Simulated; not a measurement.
# NO on Ru(0001): change of the work function, part 3 of 5

How does NO on the hcp site change the work function of Ru(0001) as the layer fills?

Plane-wave DFT, PBE, built-in PAW (the session's first sound run).

So far, work function, upper face (eV): step 2 (the clean slab) 5.03; step 3 (18 atoms, coverage 0.25 ML, cell 2x2) 5.96.

## 4. The covered slab, k-mesh 7×7×1, coverage 0.5 ML

System of this step: NO/Ru(0001). The cell holds 20 atoms: 16 Ru, 2 N and 2 O. Cell: a = 5.400 Å, b = 5.400 Å, c = 27.067 Å, α = 90.0°, β = 90.0°, γ = 60.0°. Vacuum lies along c.

Another coverage, to see how the dipoles act on each other as their distance changes.

Contents of input.yaml:

```yaml
crystal:
  lattice:
    - [5.4, 0.0, 0.0]
    - [2.7, 4.6765371804, 0.0]
    - [0.0, 0.0, 27.0668015953]
  atoms:
    - { symbol: Ru, position: [0.3333333333, 0.3333333333, 0.3325106577] }
    - { symbol: Ru, position: [0.0, 0.0, 0.41151519] }
    - { symbol: Ru, position: [0.3333333333, 0.3333333333, 0.4912892287] }
    - { symbol: Ru, position: [0.0, 0.0, 0.5681202836] }
    - { symbol: Ru, position: [0.3333333333, 0.8333333333, 0.3325106577] }
    - { symbol: Ru, position: [0.0, 0.5, 0.41151519] }
    - { symbol: Ru, position: [0.3333333333, 0.8333333333, 0.4912892287] }
    - { symbol: Ru, position: [0.0, 0.5, 0.5681202836] }
    - { symbol: Ru, position: [0.8333333333, 0.3333333333, 0.3325106577] }
    - { symbol: Ru, position: [0.5, 0.0, 0.41151519] }
    - { symbol: Ru, position: [0.8333333333, 0.3333333333, 0.4912892287] }
    - { symbol: Ru, position: [0.5, 0.0, 0.5681202836] }
    - { symbol: Ru, position: [0.8333333333, 0.8333333333, 0.3325106577] }
    - { symbol: Ru, position: [0.5, 0.5, 0.41151519] }
    - { symbol: Ru, position: [0.8333333333, 0.8333333333, 0.4912892287] }
    - { symbol: Ru, position: [0.5, 0.5, 0.5681202836] }
    - { symbol: "N", position: [0.3333333333, 0.3333333333, 0.6238935005] }
    - { symbol: "N", position: [0.8333333333, 0.3333333333, 0.6238935005] }
    - { symbol: O, position: [0.3333333333, 0.3333333333, 0.6674893423] }
    - { symbol: O, position: [0.8333333333, 0.3333333333, 0.6674893423] }
kpoints:
  mp_grid: { grid: [7, 7, 1] }
hamiltonian:
  xc: pbe
scf:
  occupations: { method: fermi_dirac, width: 0.1 }
  convergence: { dr2_threshold: 1.0e-08 }
efield:
  axis: 3
  dipole_correction: true
  ramp_position: 0.97
  ramp_width: 0.06
relax:
  f_tol: 0.02
  max_steps: 60
  constraints: [{ sites: [0, 1, 4, 5, 8, 9, 12, 13] }]
output:
  bader: true
  dos: { projected: true, e_range: [-8, 4] }
  write_potential: true
  write_density: true
  volumetric_format: npy
```

The run is started by

```
dft run input.yaml --threads 4 --pin off --max-ram 12288MiB --backend cpu --events-out ev --progress --plain --runs-dir out
```

Numbers of over 12 decimals in the logs are rounded to 6 here.

Log:

```text
[...]
Crystal: 20 atoms, lattice volume = 683.526 Å³
Basis set: ecut = 420 eV, 13261 PW (Γ), exchange–correlation on 80×80×384 points (8 copies of the dense FFT grid, shifted against one another)
Bands: 167, of which v1, the nominal top of the filled ones, is band 139 counted from 1 (138 counted from 0)
Symmetry: 4 space group operations
[...]
k-points: 16 of 49 (time reversal used)
[...]
SCF iter   1: F=—  HF=-95951.658782 eV  |F-HF|=—  |Δ(HF+E_count)|=         —  Δρ=1.85e-2  dr2=3.17e1  ethr=1.77e-3  p=-0.016 e·Å  D=-4.13e-3 V/Å  ΔV_dip=0.11 eV  dr2_dipole=1.02e1  V_vac-E_F(+/−)=4.93/4.82 eV  ⟨swp⟩=7.8  Hψ=11513  notcnv=0
[...]
SCF iter  11: F=-95951.068362 eV  HF=-95951.068362 eV  |F-HF|=7.23e-8  |Δ(HF+E_count)|=   1.09e-7  Δρ=4.51e-7  dr2=1.68e-9  ethr=3.60e-12  p=-0.135 e·Å  D=-3.58e-2 V/Å  ΔV_dip=0.97 eV  dr2_dipole=2.03e-10  V_vac-E_F(+/−)=6.00/5.03 eV  ⟨swp⟩=10.6  Hψ=18910  notcnv=0
SCF 1 converged in 11 iterations: F = -95951.068362 eV  dr2 = 1.68e-9
[...]
relax step   1: F+E_penalty+E_count = -95951.06836204 eV  Δ(F+E_penalty+E_count) = +0.000e0 eV  max|allowed force component| = 2.411e0 eV/Å  Δτ_max = 0.0000 Å  (11 SCF iters, accepted)
[...]
SCF iter   1: F=—  HF=-95951.452906 eV  |F-HF|=—  |Δ(HF+E_count)|=         —  Δρ=7.78e-3  dr2=1.24e0  ethr=3.65e-4  p=-0.135 e·Å  D=-3.58e-2 V/Å  ΔV_dip=0.97 eV  dr2_dipole=3.62e-1  V_vac-E_F(+/−)=6.01/5.04 eV  ⟨swp⟩=2.1  Hψ=8979  notcnv=0  defer=2
[...]
eigensolver tolerance schedule calibrated: the retry pair's looser diagonalisation under-reported the residual by θ = 0.18 (0.19/decade); ethr = c·dr2/N_el runs at the constant in force after the calibration composes with the one it found (an armed cap, an earlier calibration), c = 2.6e-2
[...]
SCF iter   2: F=—  HF=-95951.404278 eV  |F-HF|=—  |Δ(HF+E_count)|=   4.86e-2  Δρ=3.36e-3  dr2=1.53e-1  ethr=1.18e-4  p=-0.169 e·Å  D=-4.47e-2 V/Å  ΔV_dip=1.21 eV  dr2_dipole=1.43e-2  V_vac-E_F(+/−)=6.25/5.04 eV  ⟨swp⟩=2.5  Hψ=5516  notcnv=0  defer=2
[...]
SCF iter  10: F=-95951.389245 eV  HF=-95951.389245 eV  |F-HF|=1.09e-7  |Δ(HF+E_count)|=   1.90e-7  Δρ=5.71e-7  dr2=3.17e-9  ethr=1.00e-12  p=-0.161 e·Å  D=-4.27e-2 V/Å  ΔV_dip=1.15 eV  dr2_dipole=4.69e-12  V_vac-E_F(+/−)=6.20/5.05 eV  ⟨swp⟩=11.0  Hψ=19244  notcnv=0
SCF 2 converged in 10 iterations: F = -95951.389245 eV  dr2 = 3.17e-9
relax step   2: F+E_penalty+E_count = -95951.38924477 eV  Δ(F+E_penalty+E_count) = -3.209e-1 eV  max|allowed force component| = 1.492e0 eV/Å  Δτ_max = 0.1362 Å  (10 SCF iters, accepted)
[...]
SCF iter  10: F=-95951.465847 eV  HF=-95951.465847 eV  |F-HF|=3.55e-8  |Δ(HF+E_count)|=   1.47e-7  Δρ=6.79e-7  dr2=3.58e-9  ethr=3.60e-12  p=-0.189 e·Å  D=-5.00e-2 V/Å  ΔV_dip=1.35 eV  dr2_dipole=7.80e-12  V_vac-E_F(+/−)=6.41/5.06 eV  ⟨swp⟩=11.7  Hψ=20086  notcnv=0
SCF 3 converged in 10 iterations: F = -95951.465847 eV  dr2 = 3.58e-9
relax step   3: F+E_penalty+E_count = -95951.46584662 eV  Δ(F+E_penalty+E_count) = -7.660e-2 eV  max|allowed force component| = 4.500e-1 eV/Å  Δτ_max = 0.1488 Å  (10 SCF iters, accepted)
[...]
relax step   4: F+E_penalty+E_count = -95951.46288831 eV  Δ(F+E_penalty+E_count) = +2.958e-3 eV  max|allowed force component| = 1.089e0 eV/Å  Δτ_max = 0.1514 Å  (10 SCF iters, rejected (line search))
[...]
relax step   5: F+E_penalty+E_count = -95951.50330618 eV  Δ(F+E_penalty+E_count) = -3.746e-2 eV  max|allowed force component| = 8.209e-2 eV/Å  Δτ_max = 0.0670 Å  (9 SCF iters, accepted)
[...]
relax step   6: F+E_penalty+E_count = -95951.50317907 eV  Δ(F+E_penalty+E_count) = +1.271e-4 eV  max|allowed force component| = 8.099e-2 eV/Å  Δτ_max = 0.0267 Å  (8 SCF iters, rejected (line search))
SCF iter   1: F=—  HF=-95951.504439 eV  |F-HF|=—  |Δ(HF+E_count)|=         —  Δρ=7.88e-4  dr2=3.38e-3  ethr=1.31e-5  p=-0.182 e·Å  D=-4.81e-2 V/Å  ΔV_dip=1.30 eV  dr2_dipole=3.96e-4  V_vac-E_F(+/−)=6.36/5.06 eV  ⟨swp⟩=3.0  Hψ=5659  notcnv=0  defer=2
[...]
SCF iter   7: F=-95951.505291 eV  HF=-95951.505291 eV  |F-HF|=1.26e-7  |Δ(HF+E_count)|=   4.41e-7  Δρ=7.90e-7  dr2=3.98e-9  ethr=3.60e-12  p=-0.183 e·Å  D=-4.85e-2 V/Å  ΔV_dip=1.31 eV  dr2_dipole=1.17e-10  V_vac-E_F(+/−)=6.37/5.06 eV  ⟨swp⟩=11.4  Hψ=20470  notcnv=0
SCF 7 converged in 7 iterations: F = -95951.505291 eV  dr2 = 3.98e-9
relax step   7: F+E_penalty+E_count = -95951.50529149 eV  Δ(F+E_penalty+E_count) = -1.985e-3 eV  max|allowed force component| = 1.811e-2 eV/Å  Δτ_max = 0.0131 Å  (7 SCF iters, accepted)
[...]
SCF converged after 7 iterations
Free energy (F): -95951.505291 eV
[...]
Internal energy: -95950.875910 eV  (E = F + TS)
E sigma→0 (E₀):  -95951.190601 eV
Entropy (-TS):   -0.629382 eV (-31.469 meV/atom)
Fermi energy:    4.225484 eV
Dipole field:    D = -0.048464 V/Å  (p = -0.183067 e·Å, saw-weighted, corrected)
Work function:   Φ+ = 6.3668 eV   Φ− = 5.0551 eV
[...]
--- Forces (eV/Å), atoms counted from 1 ---
  atom   1  Ru    -0.00000000    -0.13442641     0.49410528
  atom   2  Ru     0.00000000     0.03199483    -1.04091188
  atom   3  Ru     0.00000000    -0.00960283    -0.00064760
  atom   4  Ru    -0.00000000    -0.00528938    -0.00189148
  atom   5  Ru     0.00000000     0.11107735     0.74256696
  atom   6  Ru    -0.00000000    -0.01721576    -0.19980153
  atom   7  Ru    -0.00000000     0.00822522     0.00461055
  atom   8  Ru     0.00000000    -0.00208430     0.00525945
  atom   9  Ru    -0.00000000    -0.13442641     0.49410528
  atom  10  Ru     0.00000000     0.03199483    -1.04091188
  atom  11  Ru     0.00000000    -0.00960283    -0.00064760
  atom  12  Ru    -0.00000000    -0.00528938    -0.00189148
  atom  13  Ru     0.00000000     0.11107735     0.74256696
  atom  14  Ru    -0.00000000    -0.01721576    -0.19980153
  atom  15  Ru    -0.00000000     0.00822522     0.00461055
  atom  16  Ru     0.00000000    -0.00208430     0.00525945
  atom  17  N     -0.00000000     0.01810927     0.00852734
  atom  18  N     -0.00000000     0.01810927     0.00852734
  atom  19  O     -0.00000000    -0.00078481    -0.01183073
  atom  20  O     -0.00000000    -0.00078481    -0.01183073
  max |Σ_I F_I| component: 2.72e-5 eV/Å
--- Band table (eV; the first three rows and the last of 16) ---
  k-point 0: bands = [... 135 lower, 4.7760, 4.8387, 4.9425, 4.9771, 5.0659, 5.1273, 5.3008, 5.3253, ... 24 higher]
  k-point 1: bands = [... 135 lower, 4.4817, 4.6207, 4.7755, 4.8132, 4.9389, 4.9427, 5.0740, 5.1558, ... 24 higher]
  k-point 2: bands = [... 135 lower, 4.0291, 4.1172, 4.1927, 4.2198, 4.4272, 4.6425, 4.6557, 4.7180, ... 24 higher]
  k-point 15: bands = [... 135 lower, 3.6756, 3.7362, 3.7723, 3.9428, 4.0667, 4.3089, 4.3806, 4.4487, ... 24 higher]
--- Relaxed structure (7 steps of the walk, 5 accepted, 0 SCFs on fresh bases) ---
  F+E_penalty+E_count = -95951.50529149 eV   max|allowed force component| = 1.811e-2 eV/Å
  atoms:
    - { symbol: Ru, position: [0.33333333335, 0.333333, 0.332511] }
    - { symbol: Ru, position: [-1.8041124147573854e-17, 0.0, 0.411515] }
    - { symbol: Ru, position: [0.332314, 0.335373, 0.491029] }
    - { symbol: Ru, position: [0.00491605, -0.00983209, 0.569427] }
    - { symbol: Ru, position: [0.333333, 0.833333, 0.332511] }
    - { symbol: Ru, position: [-5.551115123125783e-17, 0.500000, 0.411515] }
    - { symbol: Ru, position: [0.333101, 0.833798, 0.490713] }
    - { symbol: Ru, position: [-0.000652955, 0.501306, 0.573575] }
    - { symbol: Ru, position: [0.833333, 0.333333, 0.332511] }
    - { symbol: Ru, position: [0.5, 0.0, 0.411515] }
    - { symbol: Ru, position: [0.832314, 0.335373, 0.491029] }
    - { symbol: Ru, position: [0.504916, -0.00983209, 0.569427] }
    - { symbol: Ru, position: [0.833333, 0.833333, 0.332511] }
    - { symbol: Ru, position: [0.5, 0.500000, 0.411515] }
    - { symbol: Ru, position: [0.833101, 0.833798, 0.490713] }
    - { symbol: Ru, position: [0.499347, 0.501306, 0.573575] }
    - { symbol: N, position: [0.341200, 0.317600, 0.621389] }
    - { symbol: N, position: [0.841200, 0.317600, 0.621389] }
    - { symbol: O, position: [0.354487, 0.291026, 0.665774] }
    - { symbol: O, position: [0.854487, 0.291026, 0.665774] }
--- Bader charges: 20 sites ---
  site symbol  charge [e]  shift [e]
     0     Ru     -0.0535     0.0000
     1     Ru      0.0661     0.0000
     2     Ru      0.0315     0.0000
     3     Ru      0.1557     0.0003
     4     Ru     -0.0531     0.0000
     5     Ru      0.0563     0.0000
     6     Ru      0.0053     0.0000
     7     Ru      0.3120     0.0005
     8     Ru     -0.0535     0.0000
     9     Ru      0.0661     0.0000
    10     Ru      0.0315     0.0000
    11     Ru      0.1558     0.0003
    12     Ru     -0.0531     0.0000
    13     Ru      0.0563     0.0000
    14     Ru      0.0053     0.0000
    15     Ru      0.3120     0.0005
    16      N     -0.1803     0.0008
    17      N     -0.1803     0.0008
    18      O     -0.3399     0.0000
    19      O     -0.3399     0.0000
  estimated error of the sums over rays = 4.7e-4 e
```

The job ended after 7 min (4 threads of Arm Neoverse V2, shared host; peak memory 3.4 GiB; 27 min of CPU time).

This run has no spin polarisation, although Ru can carry a moment.

Relaxation path:

| step | energy less that of the first step (eV) | largest force component (eV/Å) |
| --- | --- | --- |
| 1 | 0.0000 | 2.4114 |
| 2 | -0.3209 | 1.4916 |
| 3 | -0.3975 | 0.4500 |
| 4 | -0.3945 | 1.0886 |
| 5 | -0.4349 | 0.0821 |
| 6 | -0.4348 | 0.0810 |
| 7 | -0.4369 | 0.0181 |

Relaxation steps 4, 6 were tried and not accepted.

Forces are held to the 4 operations that the run works with; a distortion that breaks them can't arise in this run.

The atoms that moved most (Å):

| atom | dx | dy | dz | length |
| --- | --- | --- | --- | --- |
| O19 | 0.000 | -0.198 | -0.046 | 0.203 |
| O20 | 0.000 | -0.198 | -0.046 | 0.203 |
| Ru8 | 0.000 | 0.006 | 0.148 | 0.148 |
| Ru16 | 0.000 | 0.006 | 0.148 | 0.148 |
| N17 | 0.000 | -0.074 | -0.068 | 0.100 |
| N18 | 0.000 | -0.074 | -0.068 | 0.100 |
| Ru12 | 0.000 | -0.046 | 0.035 | 0.058 |
| Ru4 | 0.000 | -0.046 | 0.035 | 0.058 |

The relaxed structure:

```xyz
20
Lattice="5.4000 0.0000 0.0000 2.7000 4.6765 0.0000 0.0000 0.0000 27.0668" Properties=species:S:1:pos:R:3
Ru    2.7000    1.5588    9.0000
Ru    0.0000    0.0000   11.1384
Ru    2.7000    1.5684   13.2906
Ru    0.0000   -0.0460   15.4126
Ru    4.0500    3.8971    9.0000
Ru    1.3500    2.3383   11.1384
Ru    4.0500    3.8993   13.2820
Ru    1.3500    2.3444   15.5248
Ru    5.4000    1.5588    9.0000
Ru    2.7000    0.0000   11.1384
Ru    5.4000    1.5684   13.2906
Ru    2.7000   -0.0460   15.4126
Ru    6.7500    3.8971    9.0000
Ru    4.0500    2.3383   11.1384
Ru    6.7500    3.8993   13.2820
Ru    4.0500    2.3444   15.5248
N     2.7000    1.4853   16.8190
N     5.4000    1.4853   16.8190
O     2.7000    1.3610   18.0204
O     5.4000    1.3610   18.0204
```

This step gave:

* energy at zero smearing: -95951.1906 eV
* work function, upper face: 6.367 eV
* work function, lower face: 5.055 eV
* dipole along the normal: -0.1831 e·Å
* step between the vacuum levels: 1.312 eV

The density of states has structure finer than the step of the table below, so its rows give means over 0.25 eV, whole bins alone (the curve runs from -8 to 1.98 eV). Peaks (eV: height): -3.490: 37.7, -3.010: 32.8, -2.680: 36.9, -2.260: 39.6, -2.110: 41.2, -1.860: 33.0, -1.560: 38.5.

The density of states by energy, zero at the Fermi level; means over each step:

energy (eV), density of states (states/eV a cell) and a bar:
```
    -7.75       13.8 ############
    -7.50        4.7 ###
    -7.25        7.6 ######
    -7.00        2.4 #
    -6.75        1.7 
    -6.50        2.2 
    -6.25        3.5 ##
    -6.00        7.0 #####
    -5.75       17.2 ################
    -5.50       16.6 ###############
    -5.25       24.2 #######################
    -5.00       20.8 ###################
    -4.75       17.2 ################
    -4.50       22.1 #####################
    -4.25       24.0 #######################
    -4.00       22.4 #####################
    -3.75       14.9 #############
    -3.50       21.2 ####################
    -3.25       15.7 ##############
    -3.00       21.7 ####################
    -2.75       27.0 ##########################
    -2.50       24.4 #######################
    -2.25       30.3 #############################
    -2.00       31.1 ##############################
    -1.75       26.1 #########################
    -1.50       24.8 ########################
    -1.25       24.5 #######################
    -1.00       17.6 ################
    -0.75       18.4 #################
    -0.50       19.8 ##################
    -0.25       18.1 #################
     0.00       19.1 ##################
     0.25       21.7 ####################
     0.50       21.1 ####################
     0.75       21.4 ####################
     1.00       20.3 ###################
     1.25       29.0 ############################
     1.50       22.4 #####################
     1.75       12.0 ###########
```

Projected DOS per atom over height of the atomic layer and energy from the Fermi level. Layers: Ru4 Ru4 Ru4 Ru4 N2 O2 from below.

Ten even steps from '_' (0.00 states/eV) to '@' (2.95 states/eV), each cell a mean:
```
::::::::..__
==##**--____
======--____
++==----__..
==::----__..
==::----__..
==::----__..
++====++__..
##++==++__::
**==++**__..
++++++++__..
--------____
--------____
==++++==____
------==____
--++++--____
::**++..____
__::::__..__
________..__
____________
________++--
______..**@@
```
Columns: height of the atomic layer (Å) from 9 to 18.0 (not evenly spaced); rows upwards: energy from the Fermi level (eV) from -7.96 to 1.95.

The relaxation took 7 steps and lowered the energy by 0.44 eV; the largest force on the free atoms ends at 0.018 eV/Å.

The covered face has 6.37 eV, +1.34 eV against the clean one; the bare back face has moved by -0.01 eV, a measure of how thin the slab is.

## 5. The covered slab, k-mesh 13×13×1, coverage 1 ML

System of this step: NO/Ru(0001). The cell holds 6 atoms: 4 Ru, 1 N and 1 O. Cell: a = 2.700 Å, b = 2.700 Å, c = 27.067 Å, α = 90.0°, β = 90.0°, γ = 60.0°. Vacuum lies along c.

Another coverage, to see how the dipoles act on each other as their distance changes.

input.yaml, the sections that differ from step 4:

```yaml
crystal:
  lattice:
    - [2.7, 0.0, 0.0]
    - [1.35, 2.3382685902, 0.0]
    - [0.0, 0.0, 27.0668015953]
  atoms:
    - { symbol: Ru, position: [0.6666666667, 0.6666666667, 0.3325106577] }
    - { symbol: Ru, position: [0.0, 0.0, 0.41151519] }
    - { symbol: Ru, position: [0.6666666667, 0.6666666667, 0.4912892287] }
    - { symbol: Ru, position: [0.0, 0.0, 0.5681202836] }
    - { symbol: "N", position: [0.6666666667, 0.6666666667, 0.6238935005] }
    - { symbol: O, position: [0.6666666667, 0.6666666667, 0.6674893423] }
kpoints:
  mp_grid: { grid: [13, 13, 1] }
relax:
  f_tol: 0.02
  max_steps: 60
  constraints: [{ sites: [0, 1] }]
output:
  bader: true
  write_potential: true
  write_density: true
  volumetric_format: npy
# hamiltonian, scf, efield: as in step 4
```

Log:

```text
[...]
Crystal: 6 atoms, lattice volume = 170.882 Å³
Basis set: ecut = 420 eV, 3373 PW (Γ), exchange–correlation on 40×40×384 points (8 copies of the dense FFT grid, shifted against one another)
Bands: 45, of which v1, the nominal top of the filled ones, is band 38 counted from 1 (37 counted from 0)
Symmetry: 6 space group operations
[...]
- { symbol: N, position: [0.666667, 0.666667, 0.624462] }
    - { symbol: O, position: [0.666667, 0.666667, 0.668690] }
--- Bader charges: 6 sites ---
  site symbol  charge [e]  shift [e]
     0     Ru     -0.0568     0.0000
     1     Ru      0.0703     0.0000
     2     Ru     -0.0176     0.0000
     3     Ru      0.4478     0.0008
     4      N     -0.1306     0.0006
     5      O     -0.3131     0.0014
  estimated error of the sums over rays = 5.6e-4 e
[key lines of the parts left out:]
SCF converged after 6 iterations
Free energy (F): -24462.721724 eV
Fermi energy:    4.749863 eV
Dipole field:    D = -0.063116 V/Å  (p = -0.059604 e·Å, saw-weighted, corrected)
Work function:   Φ+ = 6.7088 eV   Φ− = 5.0004 eV
```

Elapsed: 28 s, on 4 threads; peak memory 0.52 GiB; 1.8 min of CPU time.

The steps of the relaxation:

| step | energy less that of the first step (eV) | largest force component (eV/Å) |
| --- | --- | --- |
| 1 | 0.0000 | 3.3376 |
| 2 | -0.2702 | 1.2921 |
| 3 | -0.2872 | 0.2915 |
| 4 | -0.2856 | 0.7997 |
| 5 | -0.2901 | 0.0208 |
| 6 | -0.2902 | 0.0039 |

Relaxation step 4 was tried and not accepted.

The run keeps the 6 symmetry operations that it works with, so distortions that break them were not tested.

The atoms that moved most (Å):

| atom | dx | dy | dz | length |
| --- | --- | --- | --- | --- |
| Ru4 | 0.000 | 0.000 | 0.166 | 0.166 |
| O6 | 0.000 | 0.000 | 0.032 | 0.032 |
| Ru3 | 0.000 | 0.000 | -0.022 | 0.022 |
| N5 | 0.000 | 0.000 | 0.015 | 0.015 |

Final coordinates:

```xyz
6
Lattice="2.7000 0.0000 0.0000 1.3500 2.3383 0.0000 0.0000 0.0000 27.0668" Properties=species:S:1:pos:R:3
Ru    2.7000    1.5588    9.0000
Ru    0.0000    0.0000   11.1384
Ru    2.7000    1.5588   13.2755
Ru    0.0000    0.0000   15.5432
N     2.7000    1.5588   16.9022
O     2.7000    1.5588   18.0993
```

The relaxation took 6 steps and lowered the energy by 0.29 eV; the largest force on the free atoms ends at 0.0039 eV/Å.

The covered face has 6.71 eV, +1.68 eV against the clean one; the bare back face has moved by -0.06 eV, a measure of how thin the slab is.

## 6. Work function against coverage

This step: plane-wave DFT, PBE, built-in PAW; work function against coverage.

The runs are now put side by side.

Numbers from this step:

```yaml
work_function_of_the_clean_face: 5.030 eV
largest_change_of_the_work_function: 1.679 eV
```

The work function of the covered face by coverage:

| coverage (adsorbates/nm²) | work function of the covered face (eV) |
| --- | --- |
| 0.00 | 5.03 |
| 3.96 | 5.96 |
| 7.92 | 6.37 |
| 15.84 | 6.71 |

The dipole per adsorbate comes from the change of the cell's dipole. Coverage, by row:

| coverage (1/nm²) | coverage (ML) | work function (eV) | change (eV) | dipole per adsorbate, positive end outwards (debye) | mean height of the added atoms over the highest substrate atom (Å) |
| --- | --- | --- | --- | --- | --- |
| 3.96 | 0.25 | 5.957 | 0.9274 | -0.627 | 1.896 |
| 7.92 | 0.5 | 6.367 | 1.337 | -0.45 | 1.895 |
| 15.84 | 1 | 6.709 | 1.679 | -0.292 | 1.958 |

(Continued in part 4 of 5.)

[Logs are printed without paths, hosts, clocks, repeated set-up lines and the standing remarks that a program may print on its own settings, such as how far it seeks lower states.]

[Hosts, paths, dates, database ids (printed as entryN), source tags and the programs' standing remarks are cut or masked in the printed files.]

[Maps of the electrostatic potential energy from the program leave out the sawtooth potential of an applied field or a dipole correction, so their vacuum need not be flat; planar profiles and work functions include it.]

[The density of states shown here was stored with 400 of the rows of the run's finer table, so its peaks can read low, often by over a quarter, or be missed, and its means over a window can be off by a tenth or more.]
